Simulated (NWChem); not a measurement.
# C3H7FSi; SMILES C=CC[SiH2]F

```xyz
12

Si    -0.4544    -0.9683     0.1009
F      0.2615    -2.4051    -0.1819
C      0.8212     0.4046    -0.0323
C      0.2167     1.6945     0.4221
C     -0.2796     2.6451    -0.3748
H     -1.5252    -0.7831    -0.9180
H     -1.0370    -1.0137     1.4725
H      1.6944     0.1280     0.5825
H      1.1579     0.4628    -1.0806
H      0.1428     1.8344     1.5082
H     -0.2370     2.5606    -1.4659
H     -0.7379     3.5479     0.0365
```
Atoms are numbered in this order, from 1.

Program: NWChem. Coordinates come from a PBE0/def2-SVP optimisation. Not confirmed as a minimum by frequencies. Hybrids' shares of exact exchange are those that their runs print; pure functionals count as 0. The functionals differ in more than this share.

```
row                    share of exact exchange  highest occupied level (eV)
---------------------  -----------------------  ---------------------------
PBE/def2-SVP                              0.00                        -6.19
PW91/def2-SVP                             0.00                        -6.23
B3LYP/def2-SVP                            0.20                        -7.10
MPW1K/def2-SVP                            0.43                        -8.21
Hartree-Fock/def2-SVP                     1.00                     withheld
```

Question: Fit a straight line of the last column on the one before it, predict the withheld value, and compare with the run.

Answer: 
1. Means of the 4 shown rows: x = 0.158, y = -6.933. Slope Σ(x − x̄)(y − ȳ)/Σ(x − x̄)² = -0.5828/0.1257 = -4.638; intercept -6.202.
2. The shown rows scatter about the line by 0.022 (root mean square); the largest residual is +0.03, at B3LYP/def2-SVP.
3. At x = 1.00 (Hartree-Fock/def2-SVP; beyond the shown range) the line gives -10.84.
4. The run gives -9.84, +1.00 from the line, 44.8 times the scatter.
